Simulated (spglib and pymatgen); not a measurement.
**Mg3MnTe4: a form to analyse**

Here is the system:

```
Mg3MnTe4
1.0
    4.56791     0.00000     0.00000
    0.00000     4.56791     0.00000
    0.00000     0.00000    12.80435
Mg Mn Te
3 1 4
Direct
  0.00000   0.00000   0.75398
  0.00000   0.00000   0.24602
  0.50000   0.50000   0.50000
  0.50000   0.50000   0.00000
  0.00000   0.50000   0.37272
  0.50000   0.00000   0.62728
  0.50000   0.00000   0.11987
  0.00000   0.50000   0.88013
```

Question: What is the symmetry of this crystal? Give space group, standard cell and sites.

Answer: Tetragonal, point group -42m, Pearson symbol tP8; the primitive cell holds 8 atoms. Sites, in one of the equivalent choices of origin:

Space group P-4m2 (No. 115); a = 4.568 Å, b = 4.568 Å, c = 12.804 Å, α = 90.00°, β = 90.00°, γ = 90.00°

```
atom  site  symmetry       x       y       z
----  ----  --------  ------  ------  ------
Mg      2e      2mm.  0.0000  0.0000  0.2460
Mg      1c      -4m2  0.5000  0.5000  0.5000
Mn      1b      -4m2  0.5000  0.5000  0.0000
Te      2g      2mm.  0.0000  0.5000  0.3727
Te      2g      2mm.  0.5000  0.0000  0.1199
```

The structure is the DFT-relaxed one (GGA, GGA+U or r2SCAN) of Materials Project entry mp-1222145. (spglib and pymatgen; tolerance 0.01 Å.)
